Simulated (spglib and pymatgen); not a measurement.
Simulated powder pattern, Cu Kα, λ = 1.54184 Å (kinematic, ideal powder, no thermal factors, no anomalous dispersion; the 14 strongest lines at most, above 1 %, up to 2θ = 90°):

```csv
2θ (°),I/Imax (%)
15.64,100
16.93,90
17.53,72
22.87,80
22.90,91
23.35,82
23.39,79
24.24,67
25.53,64
27.88,21
28.59,24
31.59,31
39.13,27
42.64,22
```

Q: To which candidate does the pattern belong?
A. Pb7(ClF6)2, P-6 (No. 174), a = b = 10.2401 Å, c = 3.9608 Å, α = β = 90.00°, γ = 120.00°
B. KBiF4, Fd-3m, origin choice 1 (No. 227), a = b = c = 11.8451 Å, α = β = γ = 90.00°
C. BiClF8, P-1 (No. 2), a = 5.0875 Å, b = 5.6741 Å, c = 10.5142 Å, α = 90.98°, β = 94.95°, γ = 93.14°
D. Eu7(ClF6)2, P-6 (No. 174), a = b = 9.9768 Å, c = 3.8901 Å, α = β = 90.00°, γ = 120.00°

A: C, BiClF8, P-1 (No. 2), a = 5.0875 Å, b = 5.6741 Å, c = 10.5142 Å, α = 90.98°, β = 94.95°, γ = 93.14°

Other candidates: Pb7(ClF6)2, DFT-relaxed, Materials Project mp-27581; Eu7(ClF6)2, DFT-relaxed, Materials Project mp-1190780; KBiF4, DFT-relaxed, Materials Project mp-581857.

Structure: Materials Project mp-28194, relaxed with DFT. (spglib and pymatgen; tolerance 0.01 Å.)
